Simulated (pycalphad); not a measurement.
# Phase fractions of Al-13.67Li-1.03Mg (at.%)

CALPHAD calculation (pycalphad, COST 507 light-alloy database (1999)), 1 atm. The database dates from 1999; later assessments differ in places, in temperatures and in the compounds included. Amounts are mole fractions of atoms. Diffusion is slow at the low end, where real alloys seldom reach equilibrium.

| T (K) | LIQUID | FCC_A1 | ALLI | ALMG_BETA |
|---|---|---|---|---|
| 920 | 1.000 | - | - | - |
| 880 | 0.185 | 0.815 | - | - |
| 840 | - | 1.000 | - | - |
| 800 | - | 0.964 | 0.036 | - |
| 760 | - | 0.921 | 0.079 | - |
| 720 | - | 0.883 | 0.117 | - |
| 680 | - | 0.850 | 0.150 | - |
| 640 | - | 0.822 | 0.178 | - |
| 600 | - | 0.798 | 0.202 | - |
| 560 | - | 0.778 | 0.222 | - |
| 520 | - | 0.760 | 0.240 | - |
| 480 | - | 0.746 | 0.254 | - |
| 440 | - | 0.735 | 0.265 | - |
| 400 | - | 0.727 | 0.273 | - |
| 360 | - | 0.717 | 0.278 | 0.004 |

Database names, with the compositions (at.%) that they take in these runs: ALLI: Al 52-54 Li 46-48; ALMG_BETA: Al 61 Mg 39. FCC_A1 is fcc.
